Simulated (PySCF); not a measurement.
Si(F)2(Br)(Me) (CH₃BrF₂Si), SMILES [Si](C)(F)(Br)F.

Geometry: PBE-D3(BJ)/def2-SVP.

Method: PBE-D3(BJ)/def2-SVP run with PySCF 2.14.0.

Frequencies are harmonic and unscaled.

| mode | ν (cm⁻¹) | IR (km/mol) | moving atoms (share of kinetic energy) |
|---|---|---|---|
| 1 | 134 | 0.0 | H 98 % |
| 2 | 158 | 0.7 | C 38 %, H 24 %, F 20 %, Br 11 % |
| 3 | 178 | 0.6 | F 77 %, C 8 % |
| 4 | 229 | 2.1 | F 40 %, Si 24 %, H 20 %, C 13 % |
| 5 | 240 | 6.8 | F 57 %, Br 33 % |
| 6 | 311 | 27.6 | F 65 %, Si 20 %, C 11 % |
| 7 | 435 | 83.9 | Si 49 %, Br 16 %, F 15 %, C 10 %, H 9 % |
| 8 | 700 | 50.3 | C 36 %, H 22 %, Si 22 %, F 20 % |
| 9 | 761 | 3.0 | H 69 %, C 21 %, F 10 % |
| 10 | 779 | 124.1 | H 60 %, C 22 %, Si 16 % |
| 11 | 881 | 160.3 | Si 44 %, F 44 % |
| 12 | 944 | 145.6 | Si 50 %, F 45 % |
| 13 | 1229 | 34.2 | H 77 %, C 23 % |
| 14 | 1371 | 7.2 | H 96 % |
| 15 | 1376 | 2.4 | H 96 % |
| 16 | 2988 | 0.3 | H 97 % |
| 17 | 3093 | 0.1 | H 91 %, C 9 % |
| 18 | 3099 | 0.0 | H 91 %, C 9 % |
